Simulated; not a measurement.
Two G0W0 runs on PtSe2/PtSe2 (aligned bilayer).

The cell holds 6 atoms: 2 Pt and 4 Se. Cell: a = 3.740 Å, b = 3.740 Å, c = 40.900 Å, α = 90.0°, β = 90.0°, γ = 120.0°. It derives from Pt1Se2. Regions: layer 1 (PtSe2), 3 atoms (1 Pt and 2 Se); layer 2 (PtSe2), 3 atoms (1 Pt and 2 Se). Vacuum lies along c.

```xyz
6
Lattice="3.7400 0.0000 0.0000 -1.8700 3.2389 0.0000 0.0000 0.0000 40.9000" Properties=species:S:1:pos:R:3
Pt    0.0000    0.0000   17.3430
Se    0.0000    2.1593   18.6449
Se    1.8700    1.0796   16.0365
Pt    0.0000    0.0000   23.5570
Se    1.8700    1.0796   24.8635
Se    0.0000    2.1593   22.2551
```

The structure was relaxed with PBE-D3(BJ) (ions only). The runs that relaxed it are not among those shown. Spin-orbit coupling is left out unless a run names it.

The first (start PBE, 6×6×1 mesh, 284 empty bands, screening to 52 eV, PAW set soft_1 files; 1 × NVIDIA GB200 (shared by 2 runs) with 32 threads of Arm Neoverse V2, shared host) gave, on its mesh: starting gap 1.19 eV, G0W0 gap 1.80 eV, mean of 1 + 4πα/V (set by the cell height) 4.34, 9.5 s.

Question: The second changes empty bands from 284 to 116 and screening cutoff (eV) from 52.0 to 29. What does it give?

It gave: starting gap 1.19 eV, G0W0 gap 1.72 eV, mean of 1 + 4πα/V (set by the cell height) 4.46, 5.1 s. The G0W0 gap moves by −0.08 eV, +0.00 eV from the start and −0.08 eV from the correction. Σc changes by +0.26 eV at the valence top and +0.18 eV at the conduction bottom, and Σx − Vxc between them by −0.0002 eV.

Limits: not at the basis limit; coarse mesh for a sheet; no spin polarisation; d states lean on the start; no spin-orbit coupling.

[Paths, hosts, dates, memory and timing lines, banners, echoed tables and standing remarks are left out of the program output.]

[Logs are printed without paths, hosts, clocks, repeated set-up lines and the standing remarks that a program may print on its own settings, such as how far it seeks lower states.]

[Runs of the session that timed out or met a known fault of the program may be left out.]

[Cells called generated may have been cut or substituted from an entry of the Crystallography Open Database or the Materials Project.]

[Hosts, paths, dates, database ids (printed as entryN), source tags and the programs' standing remarks are cut or masked in the printed files.]
